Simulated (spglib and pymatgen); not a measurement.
Space group Cmcm (No. 63); a = 4.083 Å, b = 15.028 Å, c = 6.615 Å, α = β = γ = 90.00°

```tsv
atom	site	symmetry	x	y	z
Lu	4c	m2m	0.0000	0.1206	0.2500
Ga	4b	2/m..	0.0000	0.5000	0.0000
Ga	4c	m2m	0.0000	0.0700	0.7500
Ga	8f	m..	0.0000	0.3157	0.0513
Ni	4c	m2m	0.0000	0.2266	0.7500
```

What layers does a cut along (010) meet, and what is the surface unit cell?

Surface mesh 4.083 Å × 6.615 Å, angle 90.0°, area 27.01 Å². The stacking repeats (up to a lateral shift) every 7.514 Å. Layers (atoms within 0.1 Å grouped), per mesh:

| layer | height (Å) | atoms | gap to next (Å) |
|---|---|---|---|
| 1 | 0.00 | Ga2 | 1.05 |
| 2 | 1.05 | Ga | 0.76 |
| 3 | 1.81 | Lu | 0.96 |
| 4 | 2.77 | Ga2 | 0.64 |
| 5 | 3.41 | Ni | 0.70 |
| 6 | 4.11 | Ni | 0.64 |
| 7 | 4.74 | Ga2 | 0.96 |
| 8 | 5.70 | Lu | 0.76 |
| 9 | 6.46 | Ga | 1.05 |

Structure: Materials Project mp-1103114, relaxed with DFT. Analysis: spglib and pymatgen, 0.01 Å.
